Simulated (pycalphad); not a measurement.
Source of the numbers: pycalphad with the COST 507 light-alloy database (1999); pressure 1 atm. The data set is of 1999 and partly superseded. Amounts are mole fractions of atoms. Kinetics are ignored, which matters at the lower temperatures.

Q: Give the equilibrium state of Ti-50.05Ta (wt.%) at 550 K.

A: hcp, fraction 0.780, with 3.0 Ta wt.%; bcc, fraction 0.220, with 97.9 Ta wt.%.

Q: Give the equilibrium state of Ti-50.05Ta (wt.%) at 2100 K.

A: 
```
T = 2100.00 K, P = 101325 Pa, N = 1 mol of atoms
G = -144583 J/mol, H = 62541 J/mol, S = 98.63 J/(mol K)  (SER reference)
chemical potentials (J/mol): Ti -138332, Ta -168171
phase             fraction      x(Ti)      x(Ta)
BCC_A2              0.9670     0.7879     0.2121
LIQUID              0.0330     0.8667     0.1333
```

BCC_A2 is bcc.
